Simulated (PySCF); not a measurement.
Gas-phase reaction: 5 CH₃CCl₃ ⇌ 2 CH₃Cl + C₂H₃Cl + 6 CHCl₂

Computed with PySCF and rigid-rotor harmonic-oscillator thermochemistry at 1 bar. † marks an energy on the PBE0/def2-TZVP geometry and frequencies; other levels use their own. MP2 and CCSD(T) freeze the core. 6-31G* has spherical d functions here. Open shells (unrestricted): CHCl₂ (multiplicity 2); the rest are closed-shell singlets. B3LYP is the form with VWN-RPA correlation. CHCl₂: computed as isolated molecules; such fragments, hydroxides, amides, oligomers or adducts are transient or little studied in the gas. MP2 isn't extrapolated to the basis-set limit; its ΔH°(298 K) is 1254.4 kJ in def2-SVP and 1220.3 kJ in def2-TZVPP. CCSD(T) isn't extrapolated to the basis-set limit; its ΔH°(298 K) is 1146.8 kJ in def2-SVP and 1092.5 kJ in def2-TZVPP. The harmonic model lacks anharmonicity and excited electronic states, which grow with temperature; levels with a mode under 35 cm⁻¹ are left out. Internal rotation in CH₃CCl₃ is treated as a harmonic vibration of one conformer, which makes the entropy rough.

| level | ΔE electronic, kJ | ΔH°(298 K), kJ | ΔS°(298 K), J/K | ΔG°(2500 K), kJ |
|---|---|---|---|---|
| B3LYP/def2-TZVP† | 951 | 902 | 825 | -1038 |
| CCSD(T)/def2-TZVPP† | 1142 | 1093 | 825 | -847 |
| HF/6-31G* | 737 | 684 | 833 | -1282 |
| HF/def2-TZVP† | 702 | 653 | 825 | -1286 |
| M06-2X/def2-TZVP† | 1142 | 1093 | 825 | -846 |
| MP2/def2-TZVPP† | 1269 | 1220 | 825 | -719 |
| PBE/def2-TZVP† | 1027 | 977 | 825 | -962 |
| ωB97M-V/def2-TZVP† | 1157 | 1108 | 825 | -831 |
| ωB97X-V/def2-TZVP† | 1133 | 1084 | 825 | -855 |
ΔH° is lowest at HF/def2-TZVP† and highest at MP2/def2-TZVPP†. No reference value is set beside these.
